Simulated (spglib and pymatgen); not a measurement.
Input:

```yaml
crystal:
  lattice:
    - [10.06369, 0.00000, 0.00000]
    - [0.00000, 5.21291, 3.65251]
    - [0.00000, -5.21291, 3.65251]
  atoms:
    - { symbol: Sr, position: [0.50000, 0.79195, 0.79195] }
    - { symbol: Sr, position: [0.00000, 0.79195, 0.79195] }
    - { symbol: Sr, position: [0.75000, 0.52137, 0.14203] }
    - { symbol: Sr, position: [0.25000, 0.14203, 0.52137] }
    - { symbol: Sn, position: [0.75000, 0.09595, 0.54399] }
    - { symbol: Sn, position: [0.25000, 0.54399, 0.09595] }
    - { symbol: S, position: [0.55660, 0.90036, 0.35548] }
    - { symbol: S, position: [0.44340, 0.35548, 0.90036] }
    - { symbol: S, position: [0.94340, 0.90036, 0.35548] }
    - { symbol: S, position: [0.05660, 0.35548, 0.90036] }
    - { symbol: S, position: [0.75000, 0.49056, 0.61628] }
    - { symbol: S, position: [0.25000, 0.61628, 0.49056] }
    - { symbol: S, position: [0.25000, 0.90557, 0.04741] }
    - { symbol: S, position: [0.75000, 0.04741, 0.90557] }
```

Q: Find the space group, the conventional cell and the occupied Wyckoff positions.

A: Orthorhombic, point group mm2, Pearson symbol oS28; the primitive cell holds 14 atoms. Sites, in one of the equivalent choices of origin:

Space group Ama2 (No. 40); a = 10.064 Å, b = 10.426 Å, c = 7.305 Å, α = 90.00°, β = 90.00°, γ = 90.00°

| atom | site | symmetry | x | y | z |
|---|---|---|---|---|---|
| Sr | 4a | ..2 | 0.0000 | 0.0000 | 0.7919 |
| Sr | 4b | m.. | 0.7500 | 0.1897 | 0.3317 |
| Sn | 4b | m.. | 0.2500 | 0.2240 | 0.3200 |
| S | 8c | 1 | 0.0566 | 0.2276 | 0.1279 |
| S | 4b | m.. | 0.2500 | 0.0629 | 0.5534 |
| S | 4b | m.. | 0.2500 | 0.4291 | 0.4765 |

Coordinates from mp-30294 of the Materials Project (computed, not measured). (spglib and pymatgen; tolerance 0.01 Å.)
